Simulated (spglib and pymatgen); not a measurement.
# KAu(IO$_{3}$)$_{4}$ structure problem

```cif
data_AuI4KO12
_chemical_formula_sum 'K1 Au1 I4 O12'
_space_group_name_H-M_alt 'P1'
_space_group_IT_number 1
_space_group_name_Hall 'P 1'
_cell_length_a 5.90511
_cell_length_b 7.41268
_cell_length_c 8.24553
_cell_angle_alpha 104.964
_cell_angle_beta 93.781
_cell_angle_gamma 112.436
loop_
_space_group_symop_operation_xyz
  'x, y, z'
loop_
_atom_site_label
_atom_site_type_symbol
_atom_site_symmetry_multiplicity
_atom_site_Wyckoff_symbol
_atom_site_fract_x
_atom_site_fract_y
_atom_site_fract_z
_atom_site_occupancy
K1 K 1 a 0.19090 0.09930 0.88540 1
Au1 Au 1 a 0.41530 0.09740 0.37360 1
I1 I 1 a 0.50130 0.78930 0.58450 1
I2 I 1 a 0.88280 0.40280 0.23540 1
I3 I 1 a 0.80660 0.44440 0.74440 1
I4 I 1 a 0.50400 0.74310 0.06550 1
O1 O 1 a 0.35390 0.78110 0.77160 1
O2 O 1 a 0.48030 0.29860 0.60760 1
O3 O 1 a 0.26630 0.86350 0.47240 1
O4 O 1 a 0.81840 0.69490 0.75120 1
O5 O 1 a 0.75950 0.04130 0.66100 1
O6 O 1 a 0.86540 0.15350 0.11900 1
O7 O 1 a 0.22290 0.50410 0.00340 1
O8 O 1 a 0.64130 0.75520 0.27390 1
O9 O 1 a 0.68250 0.42900 0.94000 1
O10 O 1 a 0.31380 0.90170 0.13460 1
O11 O 1 a 0.54580 0.33120 0.27150 1
O12 O 1 a 0.02720 0.43020 0.44880 1
```

### Question
Which lines does a powder of this crystal give with Cu Kα radiation (λ = 1.54184 Å)?

### Answer
Simulated powder pattern, Cu Kα, λ = 1.54184 Å (kinematic, ideal powder, no thermal factors, no anomalous dispersion; the 30 strongest lines at most, above 1 %, up to 2θ = 90°):

```tsv
2θ (°)	I/Imax (%)	hkl
11.30	32	(001)
14.77	26	(0 -1 1)
16.49	83	(1 -1 0)
16.52	81	(100)
18.24	32	(-1 0 1)
19.38	37	(1 -1 1)
20.23	36	(011)
24.77	22	(1 1 -1)
25.43	86	(1 -2 0)
25.49	100	(110)
25.58	74	(-1 0 2)
25.59	30	(1 -2 1)
27.25	100	(1 -1 2)
29.01	28	(1 1 -2)
29.13	27	(-1 1 2)
29.79	77	(0 -2 2)
30.02	75	(012)
30.06	25	(-1 2 1)
31.77	35	(-2 1 1)
33.34	19	(2 -2 0)
33.41	25	(200)
37.01	18	(-2 1 2)
37.70	16	(1 2 -2)
41.02	20	(2 -3 1)
41.55	45	(030)
44.02	38	(0 -1 4)
50.22	16	(1 -4 2)
50.58	18	(122)
52.33	18	(1 -3 4)
52.64	20	(104)
```

Structure: Materials Project mp-557441, relaxed with DFT. By spglib and pymatgen, symprec 0.01 Å.
